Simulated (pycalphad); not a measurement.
All values are pycalphad results on the COST 507 light-alloy database (1999) (1 atm), not direct measurements. The data set is of 1999 and partly superseded. Phase fractions are per mole of atoms.

Task: Give the equilibrium state of W-63.5Al (at.%) at 1202 °C.

Result: AL4W, fraction 0.749, with 80.0 Al at.%; BCC_A2, fraction 0.251, with 14.2 Al at.%.

Task: Give the equilibrium state of W-63.5Al (at.%) at 1952 °C.

Result: 
```
T = 2225.00 K, P = 101325 Pa, N = 1 mol of atoms
G = -149189 J/mol, H = 65149 J/mol, S = 96.33 J/(mol K)  (SER reference)
chemical potentials (J/mol): W -140506, Al -154180
phase             fraction       x(W)      x(Al)
LIQUID              0.8663     0.2784     0.7216
BCC_A2              0.1337     0.9264     0.0736
```

Database names, with the compositions (at.%) that they take in these runs: AL4W: Al 80 W 20. BCC_A2 is bcc.
